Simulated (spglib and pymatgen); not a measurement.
Space group Cmcm (No. 63); a = 4.2866 Å, b = 10.5676 Å, c = 3.8337 Å, α = β = γ = 90.00°

| atom | site | symmetry | x | y | z |
|---|---|---|---|---|---|
| Y | 4c | m2m | 0.0000 | 0.1406 | 0.7500 |
| Si | 4c | m2m | 0.0000 | 0.5755 | 0.2500 |

**Question.** Which lines does a powder of this crystal give with Cu Kα1 radiation (λ = 1.54056 Å)?

**Answer.** Simulated powder pattern, Cu Kα1, λ = 1.54056 Å (kinematic, ideal powder, no thermal factors, no anomalous dispersion; the 30 strongest lines at most, above 1 %, up to 2θ = 90°):

```
2θ (°)  d (Å)  I/Imax (%)    hkl
------  -----  ----------  -----
22.36   3.972          17  (110)
28.75   3.103          42  (021)
32.43   2.758         100  (111)
32.88   2.722          49  (130)
33.90   2.642          28  (040)
40.62   2.219          39  (131)
41.48   2.175          14  (041)
42.13   2.143          25  (200)
47.39   1.917          17  (002)
51.80   1.764          16  (221)
53.00   1.726         3.7  (112)
53.91   1.699          15  (151)
55.13   1.664          13  (240)
57.54   1.600         9.5  (061)
58.88   1.567          18  (132)
59.54   1.551          11  (042)
60.60   1.527         8.8  (241)
65.25   1.429          13  (202)
65.50   1.424          13  (170)
70.89   1.328          10  (311)
71.15   1.324         5.1  (330)
73.84   1.282         9.1  (261)
75.60   1.257          10  (242)
75.97   1.252         6.0  (331)
76.16   1.249         4.0  (081)
78.57   1.216         7.6  (113)
83.51   1.157         4.8  (133)
84.73   1.143          13  (172)
85.85   1.131         4.1  (351)
89.99   1.089         5.8  (332)
```

The structure is the DFT-relaxed one (GGA, GGA+U or r2SCAN) of Materials Project entry mp-9972. (spglib and pymatgen; tolerance 0.01 Å.)
